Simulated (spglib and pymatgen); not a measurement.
## Zn₅Se₄S in R3m

Space group R3m, hexagonal axes (No. 160); a = b = 4.0343 Å, c = 49.3363 Å, α = β = 90.00°, γ = 120.00°

```csv
atom,site,symmetry,x,y,z
Zn,3a,3m,0.0000,0.0000,0.9980
Zn,3a,3m,0.0000,0.0000,0.6021
Zn,3a,3m,0.0000,0.0000,0.2006
Zn,3a,3m,0.0000,0.0000,0.8000
Zn,3a,3m,0.0000,0.0000,0.3994
Se,3a,3m,0.0000,0.0000,0.5514
Se,3a,3m,0.0000,0.0000,0.1503
Se,3a,3m,0.0000,0.0000,0.7498
Se,3a,3m,0.0000,0.0000,0.3490
S,3a,3m,0.0000,0.0000,0.9499
```

Question: Generate every atomic position in the conventional cell.

Answer: 30 atoms, in fractional coordinates:

| atom | x | y | z |
|---|---|---|---|
| Zn | 0.0000 | 0.0000 | 0.9980 |
| Zn | 0.3333 | 0.6667 | 0.6647 |
| Zn | 0.6667 | 0.3333 | 0.3313 |
| Zn | 0.0000 | 0.0000 | 0.6021 |
| Zn | 0.3333 | 0.6667 | 0.2688 |
| Zn | 0.6667 | 0.3333 | 0.9354 |
| Zn | 0.0000 | 0.0000 | 0.2006 |
| Zn | 0.3333 | 0.6667 | 0.8673 |
| Zn | 0.6667 | 0.3333 | 0.5339 |
| Zn | 0.0000 | 0.0000 | 0.8000 |
| Zn | 0.3333 | 0.6667 | 0.4667 |
| Zn | 0.6667 | 0.3333 | 0.1333 |
| Zn | 0.0000 | 0.0000 | 0.3994 |
| Zn | 0.3333 | 0.6667 | 0.0661 |
| Zn | 0.6667 | 0.3333 | 0.7327 |
| Se | 0.0000 | 0.0000 | 0.5514 |
| Se | 0.3333 | 0.6667 | 0.2181 |
| Se | 0.6667 | 0.3333 | 0.8847 |
| Se | 0.0000 | 0.0000 | 0.1503 |
| Se | 0.3333 | 0.6667 | 0.8170 |
| Se | 0.6667 | 0.3333 | 0.4836 |
| Se | 0.0000 | 0.0000 | 0.7498 |
| Se | 0.3333 | 0.6667 | 0.4165 |
| Se | 0.6667 | 0.3333 | 0.0831 |
| Se | 0.0000 | 0.0000 | 0.3490 |
| Se | 0.3333 | 0.6667 | 0.0157 |
| Se | 0.6667 | 0.3333 | 0.6823 |
| S | 0.0000 | 0.0000 | 0.9499 |
| S | 0.3333 | 0.6667 | 0.6166 |
| S | 0.6667 | 0.3333 | 0.2832 |

Coordinates from mp-1215566 of the Materials Project (computed, not measured). Worked out with spglib and pymatgen to 0.01 Å.
